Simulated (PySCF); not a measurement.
Gas-phase reaction: SiCl + HCl ⇌ SiHCl₂

Method: PySCF energies plus ideal-gas RRHO corrections (1 bar). † marks an energy on the PBE0/def2-TZVP geometry and frequencies; other levels use their own. CCSD(T) freezes the core. 6-31G* has spherical d functions here. Open shells (unrestricted): SiCl (multiplicity 2), SiHCl₂ (multiplicity 2); the rest are closed-shell singlets. Spin-orbit splitting is ignored; it lowers the true energy and changes the entropy of SiCl. SiHCl₂: computed as isolated molecules; such fragments, hydroxides, amides, oligomers or adducts are transient or little studied in the gas. CCSD(T) isn't extrapolated to the basis-set limit.

```tsv
level	ΔH°(298 K), kJ
CCSD(T)/def2-TZVPP†	-196
HF/6-31G*	[?]
PBE0/def2-QZVP†	-212
LDA/def2-TZVP†	[?]
ωB97M-V/def2-TZVP†	-205
```

**Question.** Fill in the missing entries.

**Answer.** 
- HF/6-31G*, ΔH°(298 K), kJ: -193
- LDA/def2-TZVP†, ΔH°(298 K), kJ: -235
